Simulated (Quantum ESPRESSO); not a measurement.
# TlSrBr3 (cubic perovskite type): gap and tunnelling decay against the lattice constant, part 2 of 4

Aim: the equilibrium lattice constant of TlSrBr3 (cubic perovskite type), and how gap and tunnelling decay along [001] change around it.

Quantum ESPRESSO 7.5; plane-wave DFT, PBE, GBRV ultrasoft pseudopotentials.

So far: The structure; Self-consistent run, a = 5.631 Å.

The structure was built from a prototype and need not be the compound's stable phase.

## (3) Complex band structure, a = 5.631 Å

Level of this step: complex band structure by pwcond; plane-wave DFT, PBE, GBRV ultrasoft pseudopotentials (Quantum ESPRESSO).

ikind = 0 solves one period of the crystal for all kz, real and complex, at each energy and k across. ewind and epsproj trim the two-dimensional plane-wave basis; nz1 sets the subslabs.

a0.cbs.in

```
&inputcond
  outdir = './out'
  prefixl = 'a0.scf'
  band_file = 'a0.cbs'
  ikind = 0
  ewind = 4.0
  epsproj = 1e-05
  nz1 = 7
  energy0 = 5.98
  denergy = -0.23
/
3
  0.00000000 0.00000000 1.00000000
  0.50000000 0.00000000 1.00000000
  0.50000000 0.50000000 1.00000000
31
```

Launch:

```console
OMP_NUM_THREADS=1 mpirun -n 4 pwcond.x -in a0.cbs.in > a0.cbs.out
```

What it wrote:

```text
[banner, memory and clock lines left out]
Program PWCOND v.7.5 starts

          URL

     ./out/a0.scf.save/

     IMPORTANT: XC functional enforced from input :
     Exchange-correlation= PBE
                           (   1   4   3   4   0   0   0)
     Any further DFT definition will be discarded
     Please, verify this is what you really want

     Check: negative core charge=   -0.000004

     negative rho (up, down):  1.177E-01 0.000E+00
     Reading collected, re-writing distributed wavefunctions

===== INPUT FILE containing the left lead =====

     GEOMETRY:

     lattice parameter (alat)  =      10.6410  a.u.
     the volume                =    1204.9060 (a.u.)^3
     the cross section         =     113.2319 (a.u.)^2
     l of the unit cell        =       1.0000 (alat)
     number of atoms/cell      =            5
     number of atomic types    =            3

     crystal axes: (cart. coord. in units of alat)
               a(1) = (  1.0000  0.0000  0.0000 )
               a(2) = (  0.0000  1.0000  0.0000 )
               a(3) = (  0.0000  0.0000  1.0000 )

   Cartesian axes

     site n.     atom                  positions (alat units)
          1        Tl     tau(  1)=(  0.0000  0.0000  1.0000  )
          2        Br     tau(  2)=(  0.5000  0.5000  1.0000  )
          3        Sr     tau(  3)=(  0.5000  0.5000  0.5000  )
          4        Br     tau(  4)=(  0.5000  0.0000  0.5000  )
          5        Br     tau(  5)=(  0.0000  0.5000  0.5000  )

     nr1s                      =           45
     nr2s                      =           45
     nr3s                      =           45
     nr1sx                     =           45
     nr2sx                     =           45
     nr3sx                     =           45
     nr1                       =           48
     nr2                       =           48
     nr3                       =           48
     nr1x                      =           48
     nr2x                      =           48
     nr3x                      =           48

 _______________________________
  Radii of nonlocal spheres:

     type       ibeta     ang. mom.          radius (alat units)
       Tl         1         0                    0.2211
       Tl         2         0                    0.2211
       Tl         3         1                    0.2211
       Tl         4         1                    0.2211
       Tl         5         2                    0.2211
       Tl         6         2                    0.2211
       Br         1         0                    0.1890
       Br         2         0                    0.1890
       Br         3         1                    0.1890
       Br         4         1                    0.1890
       Br         5         2                    0.1890
       Br         6         2                    0.1890
       Sr         1         0                    0.1600
       Sr         2         0                    0.1600
       Sr         3         1                    0.1600
       Sr         4         1                    0.1600
       Sr         5         2                    0.1600
       Sr         6         2                    0.1600
----- General information -----

----- Complex band structure calculation -----

     nrx                       =           45
     nry                       =           45
     nz1                       =            7

     energy0               =         6.0E+00
     denergy               =        -2.3E-01
     nenergy               =         31
     ecut2d                =         4.0E+01
     ewind                 =         4.0E+00
     epsproj               =         1.0E-05

     number of k_|| points=    3
                       cryst. coord.
        k(    1) = (   0.0000000   0.0000000), wk =   0.3333333
        k(    2) = (   0.5000000   0.0000000), wk =   0.3333333
        k(    3) = (   0.5000000   0.5000000), wk =   0.3333333
----- Information about left lead -----

     nocros                   =           36
     noins                    =           54
     norb                     =          126
     norbf                    =          126
     nrz                      =           45

      iorb      type   ibeta   ang. mom.   m       position (alat)
        1        1       1        0        1   taunew(   1)=(  0.0000  0.0000  0.0000)
        2        1       2        0        1   taunew(   2)=(  0.0000  0.0000  0.0000)
        3        1       3        1        1   taunew(   3)=(  0.0000  0.0000  0.0000)
        4        1       3        1        2   taunew(   4)=(  0.0000  0.0000  0.0000)
        5        1       3        1        3   taunew(   5)=(  0.0000  0.0000  0.0000)
        6        1       4        1        1   taunew(   6)=(  0.0000  0.0000  0.0000)
        7        1       4        1        2   taunew(   7)=(  0.0000  0.0000  0.0000)
        8        1       4        1        3   taunew(   8)=(  0.0000  0.0000  0.0000)
        9        1       5        2        1   taunew(   9)=(  0.0000  0.0000  0.0000)
       10        1       5        2        2   taunew(  10)=(  0.0000  0.0000  0.0000)
       11        1       5        2        3   taunew(  11)=(  0.0000  0.0000  0.0000)
       12        1       5        2        4   taunew(  12)=(  0.0000  0.0000  0.0000)
       13        1       5        2        5   taunew(  13)=(  0.0000  0.0000  0.0000)
       14        1       6        2        1   taunew(  14)=(  0.0000  0.0000  0.0000)
       15        1       6        2        2   taunew(  15)=(  0.0000  0.0000  0.0000)
       16        1       6        2        3   taunew(  16)=(  0.0000  0.0000  0.0000)
       17        1       6        2        4   taunew(  17)=(  0.0000  0.0000  0.0000)
       18        1       6        2        5   taunew(  18)=(  0.0000  0.0000  0.0000)
       19        2       1        0        1   taunew(  19)=(  0.5000  0.5000  0.0000)
       20        2       2        0        1   taunew(  20)=(  0.5000  0.5000  0.0000)
       21        2       3        1        1   taunew(  21)=(  0.5000  0.5000  0.0000)
       22        2       3        1        2   taunew(  22)=(  0.5000  0.5000  0.0000)
       23        2       3        1        3   taunew(  23)=(  0.5000  0.5000  0.0000)
       24        2       4        1        1   taunew(  24)=(  0.5000  0.5000  0.0000)
       25        2       4        1        2   taunew(  25)=(  0.5000  0.5000  0.0000)
       26        2       4        1        3   taunew(  26)=(  0.5000  0.5000  0.0000)
       27        2       5        2        1   taunew(  27)=(  0.5000  0.5000  0.0000)
       28        2       5        2        2   taunew(  28)=(  0.5000  0.5000  0.0000)
[...]
58        2       3        1        2   taunew(  58)=(  0.5000  0.0000  0.5000)
       59        2       3        1        3   taunew(  59)=(  0.5000  0.0000  0.5000)
       60        2       4        1        1   taunew(  60)=(  0.5000  0.0000  0.5000)
       61        2       4        1        2   taunew(  61)=(  0.5000  0.0000  0.5000)
       62        2       4        1        3   taunew(  62)=(  0.5000  0.0000  0.5000)
       63        2       5        2        1   taunew(  63)=(  0.5000  0.0000  0.5000)
       64        2       5        2        2   taunew(  64)=(  0.5000  0.0000  0.5000)
       65        2       5        2        3   taunew(  65)=(  0.5000  0.0000  0.5000)
       66        2       5        2        4   taunew(  66)=(  0.5000  0.0000  0.5000)
       67        2       5        2        5   taunew(  67)=(  0.5000  0.0000  0.5000)
       68        2       6        2        1   taunew(  68)=(  0.5000  0.0000  0.5000)
       69        2       6        2        2   taunew(  69)=(  0.5000  0.0000  0.5000)
       70        2       6        2        3   taunew(  70)=(  0.5000  0.0000  0.5000)
       71        2       6        2        4   taunew(  71)=(  0.5000  0.0000  0.5000)
       72        2       6        2        5   taunew(  72)=(  0.5000  0.0000  0.5000)
       73        2       1        0        1   taunew(  73)=(  0.0000  0.5000  0.5000)
       74        2       2        0        1   taunew(  74)=(  0.0000  0.5000  0.5000)
       75        2       3        1        1   taunew(  75)=(  0.0000  0.5000  0.5000)
       76        2       3        1        2   taunew(  76)=(  0.0000  0.5000  0.5000)
       77        2       3        1        3   taunew(  77)=(  0.0000  0.5000  0.5000)
       78        2       4        1        1   taunew(  78)=(  0.0000  0.5000  0.5000)
       79        2       4        1        2   taunew(  79)=(  0.0000  0.5000  0.5000)
       80        2       4        1        3   taunew(  80)=(  0.0000  0.5000  0.5000)
       81        2       5        2        1   taunew(  81)=(  0.0000  0.5000  0.5000)
       82        2       5        2        2   taunew(  82)=(  0.0000  0.5000  0.5000)
       83        2       5        2        3   taunew(  83)=(  0.0000  0.5000  0.5000)
       84        2       5        2        4   taunew(  84)=(  0.0000  0.5000  0.5000)
       85        2       5        2        5   taunew(  85)=(  0.0000  0.5000  0.5000)
       86        2       6        2        1   taunew(  86)=(  0.0000  0.5000  0.5000)
       87        2       6        2        2   taunew(  87)=(  0.0000  0.5000  0.5000)
       88        2       6        2        3   taunew(  88)=(  0.0000  0.5000  0.5000)
       89        2       6        2        4   taunew(  89)=(  0.0000  0.5000  0.5000)
       90        2       6        2        5   taunew(  90)=(  0.0000  0.5000  0.5000)
       91        1       1        0        1   taunew(  91)=(  0.0000  0.0000  1.0000)
       92        1       2        0        1   taunew(  92)=(  0.0000  0.0000  1.0000)
       93        1       3        1        1   taunew(  93)=(  0.0000  0.0000  1.0000)
       94        1       3        1        2   taunew(  94)=(  0.0000  0.0000  1.0000)
       95        1       3        1        3   taunew(  95)=(  0.0000  0.0000  1.0000)
       96        1       4        1        1   taunew(  96)=(  0.0000  0.0000  1.0000)
       97        1       4        1        2   taunew(  97)=(  0.0000  0.0000  1.0000)
       98        1       4        1        3   taunew(  98)=(  0.0000  0.0000  1.0000)
       99        1       5        2        1   taunew(  99)=(  0.0000  0.0000  1.0000)
      100        1       5        2        2   taunew( 100)=(  0.0000  0.0000  1.0000)
      101        1       5        2        3   taunew( 101)=(  0.0000  0.0000  1.0000)
      102        1       5        2        4   taunew( 102)=(  0.0000  0.0000  1.0000)
      103        1       5        2        5   taunew( 103)=(  0.0000  0.0000  1.0000)
      104        1       6        2        1   taunew( 104)=(  0.0000  0.0000  1.0000)
      105        1       6        2        2   taunew( 105)=(  0.0000  0.0000  1.0000)
      106        1       6        2        3   taunew( 106)=(  0.0000  0.0000  1.0000)
      107        1       6        2        4   taunew( 107)=(  0.0000  0.0000  1.0000)
      108        1       6        2        5   taunew( 108)=(  0.0000  0.0000  1.0000)
      109        2       1        0        1   taunew( 109)=(  0.5000  0.5000  1.0000)
      110        2       2        0        1   taunew( 110)=(  0.5000  0.5000  1.0000)
      111        2       3        1        1   taunew( 111)=(  0.5000  0.5000  1.0000)
      112        2       3        1        2   taunew( 112)=(  0.5000  0.5000  1.0000)
      113        2       3        1        3   taunew( 113)=(  0.5000  0.5000  1.0000)
      114        2       4        1        1   taunew( 114)=(  0.5000  0.5000  1.0000)
      115        2       4        1        2   taunew( 115)=(  0.5000  0.5000  1.0000)
      116        2       4        1        3   taunew( 116)=(  0.5000  0.5000  1.0000)
      117        2       5        2        1   taunew( 117)=(  0.5000  0.5000  1.0000)
      118        2       5        2        2   taunew( 118)=(  0.5000  0.5000  1.0000)
      119        2       5        2        3   taunew( 119)=(  0.5000  0.5000  1.0000)
      120        2       5        2        4   taunew( 120)=(  0.5000  0.5000  1.0000)
      121        2       5        2        5   taunew( 121)=(  0.5000  0.5000  1.0000)
      122        2       6        2        1   taunew( 122)=(  0.5000  0.5000  1.0000)
      123        2       6        2        2   taunew( 123)=(  0.5000  0.5000  1.0000)
      124        2       6        2        3   taunew( 124)=(  0.5000  0.5000  1.0000)
      125        2       6        2        4   taunew( 125)=(  0.5000  0.5000  1.0000)
      126        2       6        2        5   taunew( 126)=(  0.5000  0.5000  1.0000)
 ngper, shell number =          357          49
 ngper, n2d =          357         243
---  E-Ef =    5.9800000  k =    0.0000000   0.0000000
---  ie =          1  ik =          1
 Nchannels of the left tip =            2
 Right moving states:
   k1(2pi/a)   k2(2pi/a)   E-Ef (eV)
   0.2358651   0.0000000   5.9800000
   0.2358651   0.0000000   5.9800000
 Left moving states:
   k1(2pi/a)   k2(2pi/a)   E-Ef (eV)
  -0.2358651   0.0000000   5.9800000
  -0.2358651   0.0000000   5.9800000

---  E-Ef =    5.7500000  k =    0.0000000   0.0000000
---  ie =          2  ik =          1
 Nchannels of the left tip =            2
 Right moving states:
   k1(2pi/a)   k2(2pi/a)   E-Ef (eV)
   0.1868100   0.0000000   5.7500000
   0.1868100   0.0000000   5.7500000
 Left moving states:
   k1(2pi/a)   k2(2pi/a)   E-Ef (eV)
  -0.1868100   0.0000000   5.7500000
  -0.1868100   0.0000000   5.7500000
[... further energies and points left out ...]
---  E-Ef =   -0.6900000  k =    0.5000000   0.5000000
---  ie =         30  ik =          3
 Nchannels of the left tip =            2
 Right moving states:
   k1(2pi/a)   k2(2pi/a)   E-Ef (eV)
   0.1076430  -0.0000000  -0.6900000
   0.1076430  -0.0000000  -0.6900000
 Left moving states:
   k1(2pi/a)   k2(2pi/a)   E-Ef (eV)
  -0.1076430  -0.0000000  -0.6900000
  -0.1076430  -0.0000000  -0.6900000

---  E-Ef =   -0.9200000  k =    0.5000000   0.5000000
---  ie =         31  ik =          3
 Nchannels of the left tip =            3
 Right moving states:
   k1(2pi/a)   k2(2pi/a)   E-Ef (eV)
   0.0342636  -0.0000000  -0.9200000
   0.0342636  -0.0000000  -0.9200000
  -0.1221513   0.0000000  -0.9200000
 Left moving states:
   k1(2pi/a)   k2(2pi/a)   E-Ef (eV)
  -0.0342636  -0.0000000  -0.9200000
  -0.0342636  -0.0000000  -0.9200000
   0.1221513   0.0000000  -0.9200000

Note: The following floating-point exceptions are signalling: IEEE_UNDERFLOW_FLAG IEEE_DENORMAL
Note: The following floating-point exceptions are signalling: IEEE_UNDERFLOW_FLAG IEEE_DENORMAL
Note: The following floating-point exceptions are signalling: IEEE_UNDERFLOW_FLAG IEEE_DENORMAL
Note: The following floating-point exceptions are signalling: IEEE_UNDERFLOW_FLAG IEEE_DENORMAL
```

Elapsed: 9.7 min, on 4 MPI ranks of Intel Xeon Platinum 8375C at 2.90GHz (Ice Lake), shared host; peak memory 0.5 GiB; 39 min of CPU time.

This step gave:

- peak of the smallest κ at the zone centre: 0.309 Å⁻¹
- energy of the peak at the zone centre: 2.07 eV
- peak of the smallest κ at (1/2, 0): 0.298 Å⁻¹
- peak of the smallest κ at (1/2, 1/2): 0.348 Å⁻¹

K across = (0, 0) in the cell's reciprocal vectors; values within 0.0025 1/Å of each other count once, columns are sorted by size at each energy, a dash where no further value was kept. The Im kz of the slowest decaying states by energy, zero at the highest filled level of the SCF mesh:

| energy (eV) | decay 1 (Å⁻¹) | decay 2 (Å⁻¹) | decay 3 (Å⁻¹) |
| --- | --- | --- | --- |
| -0.92 | 0.167 | 0.372 | 0.782 |
| -0.69 | 0.073 | 0.62 | 1 |
| -0.46 | 0.204 | 0.325 | 0.328 |
| -0.23 | 0.033 | 0.077 | 0.28 |
| 0.00 | 0.145 | 0.288 | 0.319 |
| 0.23 | 0.192 | 0.343 | 0.352 |
| 0.46 | 0.222 | 0.357 | 0.39 |
| 0.69 | 0.245 | 0.364 | 0.416 |
| 0.92 | 0.263 | 0.366 | 0.434 |
| 1.15 | 0.277 | 0.363 | 0.445 |
| 1.38 | 0.288 | 0.356 | 0.453 |
| 1.61 | 0.296 | 0.344 | 0.457 |
| 1.84 | 0.303 | 0.329 | 0.457 |
| 2.07 | 0.309 | 0.455 | 0.604 |
| 2.30 | 0.284 | 0.313 | 0.451 |
| 2.53 | 0.252 | 0.315 | 0.444 |
| 2.76 | 0.212 | 0.317 | 0.436 |
| 2.99 | 0.157 | 0.317 | 0.425 |
| 3.22 | 0.05 | 0.316 | 0.412 |
| 3.45 | 0.315 | 0.397 | 0.461 |
| 3.68 | 0.312 | 0.38 | 0.416 |
| 3.91 | 0.308 | 0.36 | 0.533 |
| 4.14 | 0.282 | 0.304 | 0.339 |
| 4.37 | 0.142 | 0.298 | 0.314 |
| 4.60 | 0.288 | 0.292 | 0.484 |
| 4.83 | 0.266 | 0.284 | 0.465 |
| 5.06 | 0.046 | 0.061 | 0.27 |
| 5.29 | 0.092 | 0.265 | 0.306 |
| 5.52 | 0.111 | 0.253 | 0.301 |
| 5.75 | 0.119 | 0.239 | 0.365 |
| 5.98 | 0.117 | 0.223 | 0.333 |

K across = (1/2, 0) in the cell's reciprocal vectors; values within 0.0025 1/Å of each other count once, columns are sorted by size at each energy, a dash where no further value was kept. Table of Im kz of the slowest decaying states by energy, zero at the highest filled level of the SCF mesh:

| energy (eV) | decay 1 (Å⁻¹) | decay 2 (Å⁻¹) | decay 3 (Å⁻¹) |
| --- | --- | --- | --- |
| -0.92 | 0.086 | 0.098 | 0.25 |
| -0.69 | 0.321 | 0.434 | 0.967 |
| -0.46 | 0.224 | 0.366 | 0.504 |
| -0.23 | 0.086 | 0.153 | 0.332 |
| 0.00 | 0.024 | 0.163 | 0.284 |
| 0.23 | 0.204 | 0.241 | 0.349 |
| 0.46 | 0.232 | 0.335 | 0.391 |
| 0.69 | 0.253 | 0.407 | 0.419 |
| 0.92 | 0.269 | 0.434 | 0.438 |
| 1.15 | 0.281 | 0.429 | 0.451 |
| 1.38 | 0.29 | 0.421 | 0.459 |
| 1.61 | 0.295 | 0.411 | 0.463 |
| 1.84 | 0.298 | 0.399 | 0.464 |
| 2.07 | 0.296 | 0.385 | 0.462 |
| 2.30 | 0.286 | 0.371 | 0.457 |
| 2.53 | 0.267 | 0.36 | 0.451 |
| 2.76 | 0.233 | 0.352 | 0.442 |
| 2.99 | 0.178 | 0.347 | 0.412 |
| 3.22 | 0.058 | 0.343 | 0.367 |
| 3.45 | 0.309 | 0.339 | 0.401 |
| 3.68 | 0.225 | 0.334 | 0.383 |
| 3.91 | 0.33 | 0.362 | 0.455 |
| 4.14 | 0.161 | 0.324 | 0.338 |
| 4.37 | 0.149 | 0.31 | 0.318 |
| 4.60 | 0.174 | 0.209 | 0.277 |
| 4.83 | 0.236 | 0.251 | 0.254 |
| 5.06 | 0.184 | 0.28 | 0.295 |
| 5.29 | 0.1 | 0.285 | 0.302 |
| 5.52 | 0.274 | 0.318 | 0.348 |
| 5.75 | 0.262 | 0.331 | 0.352 |
| 5.98 | 0.249 | 0.341 | 0.352 |

K across = (1/2, 1/2) in the cell's reciprocal vectors; values within 0.0025 1/Å of each other count once, columns are sorted by size at each energy, a dash where no further value was kept. Im kz of the slowest decaying states against energy, zero at the highest filled level of the SCF mesh:

| energy (eV) | decay 1 (Å⁻¹) | decay 2 (Å⁻¹) | decay 3 (Å⁻¹) |
| --- | --- | --- | --- |
| -0.92 | 0.244 | 0.923 | 0.949 |
| -0.69 | 0.084 | 0.29 | 0.895 |
| -0.23 | 0.211 | 0.347 | 0.832 |
| 0.00 | 0.017 | 0.185 | 0.242 |
| 0.46 | 0.285 | 0.361 | 0.388 |
| 0.69 | 0.3 | 0.394 | 0.488 |
| 1.15 | 0.322 | 0.398 | 0.558 |
| 1.38 | 0.33 | 0.396 | 0.558 |
| 1.61 | 0.336 | 0.391 | 0.556 |
| 2.07 | 0.345 | 0.374 | 0.543 |
| 2.30 | 0.348 | 0.362 | 0.532 |
| 2.76 | 0.326 | 0.35 | 0.505 |
| 2.99 | 0.3 | 0.35 | 0.486 |
| 3.45 | 0.226 | 0.347 | 0.438 |
| 3.68 | 0.164 | 0.344 | 0.405 |
| 3.91 | 0.34 | 0.361 | 0.762 |
| 4.37 | 0.33 | 0.461 | 0.717 |
| 4.60 | 0.324 | 0.464 | 0.692 |
| 5.06 | 0.136 | 0.153 | 0.308 |
| 5.29 | 0.181 | 0.213 | 0.299 |
| 5.75 | 0.217 | 0.276 | 0.281 |
| 5.98 | 0.222 | 0.263 | 0.302 |

(Part 2 of 4 ends here.)

[Logs are printed without paths, hosts, clocks, repeated set-up lines and the standing remarks that a program may print on its own settings, such as how far it seeks lower states.]

[Hosts, paths, dates, database ids (printed as entryN), source tags and the programs' standing remarks are cut or masked in the printed files.]

[Maps of the electrostatic potential energy from the unnamed code leave out the sawtooth potential of an applied field or a dipole correction, so their vacuum need not be flat; planar profiles and work functions include it.]
